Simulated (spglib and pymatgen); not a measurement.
**CaZr4(PO4)6: a form to analyse**

Space group R-3, hexagonal axes (No. 148); a = 8.946 Å, b = 8.946 Å, c = 22.904 Å, α = 90.00°, β = 90.00°, γ = 120.00°

```json
[
 {"atom": "Ca", "site": "3b", "symmetry": "-3.", "x": "0.0000", "y": "0.0000", "z": "0.5000"},
 {"atom": "Zr", "site": "6c", "symmetry": "3.", "x": "0.0000", "y": "0.0000", "z": "0.3512"},
 {"atom": "Zr", "site": "6c", "symmetry": "3.", "x": "0.0000", "y": "0.0000", "z": "0.1395"},
 {"atom": "P", "site": "18f", "symmetry": "1", "x": "0.0098", "y": "0.2932", "z": "0.2472"},
 {"atom": "O", "site": "18f", "symmetry": "1", "x": "0.0055", "y": "0.1961", "z": "0.3038"},
 {"atom": "O", "site": "18f", "symmetry": "1", "x": "0.1702", "y": "0.1833", "z": "0.4167"},
 {"atom": "O", "site": "18f", "symmetry": "1", "x": "0.2114", "y": "0.1727", "z": "0.0904"},
 {"atom": "O", "site": "18f", "symmetry": "1", "x": "0.0404", "y": "0.2084", "z": "0.1939"}
]
```

Primitive lattice vectors (Å):
```
 4.4731   2.5826   7.6345
-4.4731   2.5826   7.6345
 0.0000  -5.1651   7.6345
```

Q: Compute the reciprocal basis b1, b2, b3 (a_i·b_j = 2π δ_ij).

A: rows in 1/Å:
```
 0.7023   0.4055   0.2743
-0.7023   0.4055   0.2743
 0.0000  -0.8110   0.2743
```

Zone volume 0.4688 Å⁻³.

Q: Reduce the Γ-centred 6×6×6 Monkhorst–Pack mesh by symmetry and time reversal: how many points are left?

A: 40 of 216.

Coordinates from mp-556440 of the Materials Project (computed, not measured). Analysis: spglib and pymatgen, 0.01 Å.
